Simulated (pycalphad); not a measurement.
## Freezing of Al-Sn alloys with rising Sn

All values are pycalphad results on the COST 507 light-alloy database (1999) (1 atm), not direct measurements. These are 1990s assessments: newer ones move some temperatures and phases. Phase fractions are per mole of atoms.

Scheil-Gulliver runs (no diffusion in the solid, steps of 2 K) beside full equilibrium.

```csv
alloy,liquidus (°C),"Scheil, half solid (°C)","Scheil, 80 % solid (°C)","Scheil, invariant end (°C)",liquid left at that end,equilibrium solidus (°C)
Al-29.54Sn (wt.%),619,600,581,229,0.09,229
Al-36.6Sn (wt.%),611,594,556,229,0.12,229
Al-79.2Sn (wt.%),…,…,…,229,…,229
```

**Question.** Complete the blanks.

**Answer.** 
- Al-79.2Sn (wt.%), liquidus (°C): 576
- Al-79.2Sn (wt.%), Scheil, half solid (°C): 349
- Al-79.2Sn (wt.%), Scheil, 80 % solid (°C): at the invariant end
- Al-79.2Sn (wt.%), liquid left at that end: 0.47
